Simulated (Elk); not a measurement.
Elk 10.2.4 runs on several systems. Level: DFT, PBE, all-electron FP-LAPW, Elk's shipped species files. Common settings: task = ground state, xctype = 20, maxscl = 100, mixtype = 3 (default), mixsdb = 5 (default), broydpm = [0.4, 0.15] (default), rgkmax = 7 (default), empty states an atom (nempty) = 4 (default), epspot (Hartree) = 1e-06 (default), epsengy (Hartree) = 0.0001 (default).

One run each, counts alone. The counts of a restarted run leave out the earlier run.

| no. | system | kind | swidth | ngridk | k-points after symmetry | largest matrix size | valence states | layout | self-consistent loops |
|---|---|---|---|---|---|---|---|---|---|
| 1 | a generated cell (prototype structure at a guessed volume, not a measured phase) of KSn (space group P1 as run), 2 atoms | metal, bulk | 0.004 Hartree | 6×6×6 | 216 | 199 | 23 | 4 threads, 1 BLAS thread | 15 |
| 2 | a generated cell (prototype structure at a guessed volume, not a measured phase) of ZnCl2 (space group P1 as run) (Zn2Cl4), 6 atoms | compound, bulk | 0.001 Hartree | 4×4×6 | 96 | 518 | 56 | 4 threads, 1 BLAS thread | 15 |
| 3 | a generated cell (prototype structure at a guessed volume, not a measured phase) of Ta (space group P-1), 2 atoms | metal, bulk | 0.004 Hartree | 10×10×6 | 304 | 133 | 35 | 4 threads, 1 BLAS thread | 17 |
| 4 | a generated cell (prototype structure at a guessed volume, not a measured phase) of CaH2 (space group P1 as run), 3 atoms | compound, bulk | 0.001 Hartree | 8×8×8 | 512 | 336 | 18 | 4 threads, 1 BLAS thread | 18 |
| 5 | a generated cell (prototype structure at a guessed volume, not a measured phase) of TaOs (space group P1 as run), 4 atoms | metal, bulk | 0.004 Hartree | 6×6×6 | 216 | 287 | 73 | 4 threads, 1 BLAS thread | 19 |
| 6 | a generated cell (prototype structure at a guessed volume, not a measured phase) of HfSb (space group P1 as run), 2 atoms | compound, bulk | 0.001 Hartree | 6×6×6 | 216 | 158 | 29 | 4 threads, 1 BLAS thread | 17 |
| 7 | a generated cell (prototype structure at a guessed volume, not a measured phase) of Ta2Cu (space group Fd-3m) (Ta4Cu2), 6 atoms | metal, bulk | 0.004 Hartree | 6×6×6 | 16 | 452 | 95 | 4 threads, 1 BLAS thread | 29 |
| 8 | a generated cell (prototype structure at a guessed volume, not a measured phase) of In3Cu (space group P1 as run), 4 atoms | metal, bulk | 0.004 Hartree | 6×6×8 | 288 | 284 | 53 | 4 threads, 1 BLAS thread | 18 |
| 9 | a generated cell (prototype structure at a guessed volume, not a measured phase) of YHf (space group P4/mmm), 2 atoms | metal, bulk | 0.004 Hartree | 8×8×6 | 60 | 151 | 27 | 4 threads, 1 BLAS thread | 16 |
| 10 | a generated cell (prototype structure at a guessed volume, not a measured phase) of NbGa3 (space group P1 as run), 4 atoms | metal, bulk | 0.004 Hartree | 6×6×6 | 216 | 231 | 42 | 4 threads, 1 BLAS thread | 16 |

Changes, each made alone in every run:
A. tshift: true (default) → false; start: atoms (default) → STATE.OUT of a nearby geometry
B. broydpm: [0.4, 0.15] (default) → [0.1, 0.15]

**Question.** Predict, system by system, whether each change lowers, keeps or raises the self-consistent loops (bar: a quarter, and three at the least).

**Answer.** 
- A helps for 1, 3, 6, 8, 9 and costs for no system; within the bar: 2, 4, 5, 10; another result: 7. Ratios by kind (metal, bulk: 0.62 to 0.79; compound, bulk: 0.65 to 0.94).
- B helps for no system and costs for 1, 2, 3, 4, 5, 6, 8, 9, 10; another result: 7. Ratios by kind (metal, bulk: 1.4 to 1.6; compound, bulk: 1.6 to 2.0).

```csv
no.,before,A (ratio),B (ratio)
1,15,11 (0.73),22 (1.5)
2,15,12 (0.80),25 (1.7)
3,17,12 (0.71),23 (1.4)
4,18,17 (0.94),36 (2.0)
5,19,15 (0.79),26 (1.4)
6,17,11 (0.65),27 (1.6)
7,29,another result,another result
8,18,12 (0.67),26 (1.4)
9,16,10 (0.62),26 (1.6)
10,16,12 (0.75),23 (1.4)
```

Pairs with a ratio agree in their result (bars such as 2.0 meV/atom in energy).
